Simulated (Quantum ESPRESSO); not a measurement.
## Electric field gradients in NaGaH₈(NF₃)₂ (changed cell)

```
CELL_PARAMETERS angstrom
      0.00000     4.24279     4.37136
      4.24279     0.00000     4.37136
      4.24279     4.24279     0.00000
ATOMIC_POSITIONS crystal
  Na 0.50000 0.50000 0.50000
  Ga 0.00000 0.00000 0.00000
  H  0.18222 0.18222 0.45784
  H  0.81778 0.81778 0.54216
  H  0.82228 0.54216 0.81778
  H  0.17772 0.45784 0.18222
  H  0.18222 0.18222 0.17772
  H  0.81778 0.81778 0.82228
  H  0.54216 0.82228 0.81778
  H  0.45784 0.17772 0.18222
  N  0.25000 0.25000 0.25000
  N  0.75000 0.75000 0.75000
  F  0.77407 0.22593 0.77407
  F  0.22593 0.77407 0.22593
  F  0.77407 0.22593 0.22593
  F  0.22593 0.77407 0.77407
  F  0.77915 0.77915 0.22085
  F  0.22085 0.22085 0.77915
```
The cell was made here from a computed Materials Project entry: strained by +2 % along the cube axis and by -1 % across it, atoms relaxed (PBE without dispersion, pw.x of a modified build of Quantum ESPRESSO, symmetry kept). The parent is NaGaH8(NF3)2 in Fm-3m; whether this form has been observed was not checked. Stability against distortions was not tested.

Computed: field gradients by a PBE PAW density (pw.x of Quantum ESPRESSO, JTH datasets) with the all-electron reconstruction of Petrilli and co-workers, 30 Ha, k-mesh 5×5×5 through Γ.

| site | site symmetry | Vzz (a.u.) | η_Q | ∣C_Q∣ (MHz) |
|---|---|---|---|---|
| Na (atom 1) | 4/mmm | 0.054 | 0.00 | 1.33 (²³Na) |
| Ga (atom 2) | 4/mmm | 0.067 | 0.00 | 2.70 (⁶⁹Ga) |
| H (atoms 3, 4, 5, 6, 7, 8, …) | m | 0.316 | 0.01 | 0.21 (²H) |
| N (atoms 11, 12) | -4m2 | under 0.02 | – | under 0.096 (¹⁴N) |
| F1 (atoms 13, 14, 15, 16) | m2m | 0.938 | 0.04 | – |
| F2 (atoms 17, 18) | 4mm | 0.906 | 0.00 | – |

Quadrupole moments taken as inputs (sizes, barn, from the tables of PySCF and pymatgen): ²³Na 0.104, ⁶⁹Ga 0.171, ²H 0.00286, ¹⁴N 0.0204.

Convention: |Vzz| is the largest principal value, η_Q = (Vxx − Vyy)/Vzz, |C_Q| = |eQVzz/h|. Cores are frozen. Against all-electron runs on small test molecules, this scheme's |Vzz| missed by −8 % on Ga, −3 to +1 % on H, −6 to +4 % (−29 % in KF) on F. Na had no test against all-electron runs. Static lattice: thermal averaging is not included.
